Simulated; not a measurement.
# Several settings converged on CoPtO2 (R3m, 4 atoms in the cell)

```
CoPtO2
1.0
    1.40521     0.81130     5.90969
   -1.40521     0.81130     5.90969
    0.00000    -1.62260     5.90969
Co Pt O
1 1 2
Direct
  0.50282   0.50282   0.50282
  0.00000   0.00000   0.00000
  0.88776   0.88776   0.88776
  0.11224   0.11224   0.11224
```

Base method: PBE (plane waves, PAW).

Base settings: basis.ecutwfc = 420 eV; kpoints.mp_grid.grid = 10 10 10; hamiltonian.xc = pbe; hamiltonian.pseudopotentials = {kind: paw} (the program's default PAW files); scf.occupations.method = gaussian; scf.occupations.width = 0.1 eV.

The count of work is k-points × plane waves × bands × iterations; it is no time. Core times come from one kind of shared machine, to one figure; runs under 30 s give none.

**The cutoff for other potential files**

Level: DFT, PBE, plane waves, harder PAW files (source: dft).

In this ladder: hamiltonian.pseudopotentials = {kind: paw, source: dft}.

The second cell is the first with its lattice scaled by 0.98.

The mesh stays at the base's, so the ladder's end is converged at best in this setting alone.

The first pressure column holds the program's estimate of the finite-basis (Pulay) stress, which hides part of the cutoff error; the other is without it.

Only quantities that move along the ladder and can be compared are tabulated.

```csv
basis.ecutwfc,free energy less the last step's (meV/atom),energy of the compressed cell less the first (meV/atom),pressure (GPa),pressure without the Pulay estimate (GPa),largest difference of a force vector from the last step's (eV/Å),count of work / last,core time / last (rough)
420 eV,2450.97,122.63,22.89,-171.15,1.148,0.11,–
510 eV,526.57,69.06,8.67,-37.96,0.244,0.15,–
650 eV,45.39,75.26,10.72,4.75,0.019,0.20,–
790 eV,3.51,75.19,10.66,10.28,0.001,0.28,–
930 eV,1.83,75.15,10.66,10.64,0.000,0.35,0.5
1115 eV,1.61,75.14,10.65,10.64,0.000,0.47,0.5
1395 eV,1.14,75.14,10.65,10.60,0.000,0.65,0.7
1860 eV,0.00,75.14,10.65,10.64,0.000,1.0,1
```

State of the free energy at the end of the ladder: still drifting one way, by 1.6 meV/atom over the last two steps, so the last step is no safe reference.

Coarsest basis.ecutwfc that holds the forces within 0.005 eV/Å of the last step, with all finer ones: 790 eV, at 0.28 of the last step's count of work; the step before is off by 0.019 eV/Å.

Coarsest basis.ecutwfc that holds the pressure without the Pulay estimate within 0.1 GPa of the last step, with all finer ones: 930 eV, at 0.35 of the last step's count of work; the step before is off by 0.36 GPa.

At the lowest cutoff the pressure without the Pulay estimate lies 182 GPa under the last step's, the usual sign of Pulay stress in an incomplete plane-wave basis.

**The density cutoff**

The mesh stays at the base's, so the ladder's end is converged at best in this setting alone.

Only quantities that move along the ladder and can be compared are tabulated.

```tsv
basis.ecutrho_ratio	free energy less the last step's (meV/atom)	pressure (GPa)
2	-5.50	11.52
3	-0.02	10.69
4	0.00	10.70
5	0.00	10.70
6	0.00	10.70
8	0.00	10.70
10	0.00	10.70
12	0.00	10.70
16	0.00	10.70
```

Coarsest basis.ecutrho_ratio that holds the free energy within 0.5 meV/atom of the last step, with all finer ones: 3; the step before is off by 5.5 meV/atom.

Coarsest basis.ecutrho_ratio that holds the pressure within 0.2 GPa of the last step, with all finer ones: 3; the step before is off by 0.83 GPa.

**The relaxed cell against the cutoff**

On CoPtO₂ (R-3m, 4 atoms in the cell): atoms on their sites.

In this ladder: relax = cell and atoms.

The mesh stays at the base's, so the ladder's end is converged at best in this setting alone.

Only quantities that move along the ladder and can be compared are tabulated.

| basis.ecutwfc | relaxed volume (Å³/atom) | relaxation steps | core time / last (rough) |
|---|---|---|---|
| 250 eV | 10.229 | 47 | 2 |
| 295 eV | 10.391 | 19 | 1 |
| 355 eV | 10.524 | 13 | 1 |
| 420 eV | 10.521 | 7 | 0.6 |
| 505 eV | 10.522 | 7 | 0.9 |
| 630 eV | 10.521 | 7 | 1 |
| 840 eV | 10.522 | 5 | 1 |

Coarsest basis.ecutwfc that holds the relaxed volume within 0.011 Å³/atom of the last step, with all finer ones: 355 eV; the step before is off by 0.13 Å³/atom.

At the lowest cutoff the cell relaxes to a volume 2.8 % smaller than at the highest. The program relaxes on a stress corrected for the finite basis.

On the base run: the starting cell comes from a database of computed structures (which also holds hypothetical and non-ambient phases and stackings), without a prior relaxation at this level. Its lattice was rescaled by up to half a per cent. One atom was moved a little off its site on purpose. Spin polarisation is off; with an odd number of electrons in the cell that forces a metal, and a magnetic state may lie lower. In the base run, forces exceed 1 eV/Å.

Left out of this page: 1 run of the series stopped by limits of time or memory.

Keys are those of the program.
